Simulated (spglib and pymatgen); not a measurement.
# TbCBr: a form to analyse

An unreduced description of a crystal follows.

```
CELL_PARAMETERS angstrom
     -7.75749     8.38070     1.96840
     10.98110     1.77807    -2.91950
      0.51712     2.86327    -2.73216
ATOMIC_POSITIONS crystal
  Br 0.54049 0.23274 0.25530
  Br 0.50882 0.85641 0.22363
  Br 0.00882 0.35641 0.72363
  Br 0.04049 0.73274 0.75530
  C  0.74916 0.73261 0.46397
  C  0.80015 0.85654 0.51496
  C  0.24916 0.23261 0.96397
  C  0.30015 0.35654 0.01496
  Tb 0.40631 0.56927 0.12112
  Tb 0.90631 0.06927 0.62112
  Tb 0.14300 0.01988 0.85781
  Tb 0.64300 0.51988 0.35781
```

Question: What is the symmetry of this crystal? Give space group, standard cell and sites.

Answer: Monoclinic, point group 2/m, Pearson symbol mS12; the primitive cell holds 6 atoms. Sites, in one of the equivalent choices of origin:

Space group C2/m (No. 12); a = 7.020 Å, b = 3.800 Å, c = 10.323 Å, α = γ = 90.00°, β = 99.36°

| atom | site | symmetry | x | y | z |
|---|---|---|---|---|---|
| Tb | 4i | m | 0.4063 | 0.0000 | 0.1430 |
| C | 4i | m | 0.0875 | 0.0000 | 0.0365 |
| Br | 4i | m | 0.2040 | 0.0000 | 0.6723 |

Coordinates from mp-1025023 of the Materials Project (computed, not measured). Analysis: spglib and pymatgen, 0.01 Å.
